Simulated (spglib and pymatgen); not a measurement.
Film: ScGa, Cmcm (No. 63), a = 4.0658 Å, b = 10.1828 Å, c = 3.8579 Å, α = β = γ = 90.00°.

Substrate: TiO2, P4₂/mnm (No. 136), a = b = 4.5998 Å, c = 2.9592 Å, α = β = γ = 90.00°; face (110).

Q: Find a small coincidence cell for low-index faces of ScGa on TiO2 (110), and its misfit.

A: One answer among several that fit: lattice matching after Zur and McGill, cells up to 250 Å², about 3 % in length and 1 % in angle, strain as put on the film; geometry alone, chemistry at the interface ignored.

| film face | film meshes | substrate meshes | area (Å²) | side 1 (Å) | side 2 (Å) | angle (°) | strain 1 (%) | strain 2 (%) |
|---|---|---|---|---|---|---|---|---|
| (100) | none | – | – | – | – | – | – | – |
| (010) | 15 | 12 | 231.0 | 11.84 | 19.52 | 90.0 | -3.0 | +1.2 |
| (001) | none | – | – | – | – | – | – | – |
| (110) | 11 | 12 | 231.0 | 13.01 | 17.76 | 90.0 | +1.6 | -2.3 |

TiO2: Coordinates from mp-2657 of the Materials Project (computed, not measured).

Structure: Materials Project mp-11411, relaxed with DFT. By spglib and pymatgen, symprec 0.01 Å.
